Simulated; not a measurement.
Rows from a G0W0 calculation on In2O3 (R-3c) (G0W0 on LDA, plane waves, PAW; 4×4×4 mesh, 691 empty bands, screening to 180 eV), in eV. Spin-orbit coupling is left out.

```tsv
row	k	band	start	Σx	Σc at the solution	Vxc
A	Γ	v1	8.543	-27.536	4.192	-22.734
B	Γ	c2	13.998	-9.376	-4.579	-14.891
C	(0.000, 0.000, 0.250)	v1	8.583	-26.846	4.481	-21.758
D	(0.000, 0.000, 0.250)	c2	14.407	-12.667	-4.740	-18.531
E	(0.000, 0.000, 0.250)	c1	11.361	-14.590	-3.116	-18.450
F	Γ	c1	9.767	-12.672	-3.426	-16.763
```

**Question.** Work out each quasiparticle level and how far it moved.

The quasiparticle equation reads E = start + Σx + Σc(E) − Vxc.

```tsv
row	E (eV)	shift (eV)
A	7.934	−0.610
B	14.934	+0.936
C	7.975	−0.608
D	15.531	+1.124
E	12.104	+0.744
F	10.431	+0.665
```

The gap over the computed points goes from 1.18 eV to 2.46 eV.

Limits: not at the basis limit; no spin-orbit coupling.

Run time: 37 s on 1 × NVIDIA H100 80GB HBM3 (shared by up to 3 runs) with 3 threads of AMD EPYC 7R13 (Zen 3), shared host (G0W0, LDA, In2O3, 10 atoms, k-mesh 4×4×4, cutoff 420 eV, 691 empty bands, screening cutoff 180 eV, contour deformation).

[Paths, hosts, dates, memory and timing lines, banners, echoed tables and standing remarks are left out of the program output.]

[Logs are printed without paths, hosts, clocks, repeated set-up lines and the standing remarks that a program may print on its own settings, such as how far it seeks lower states.]

[Runs of the session that timed out or met a known fault of the program may be left out.]

[Cells called generated may have been cut or substituted from an entry of the Crystallography Open Database or the Materials Project.]

[Hosts, paths, dates, database ids (printed as entryN), source tags and the programs' standing remarks are cut or masked in the printed files.]
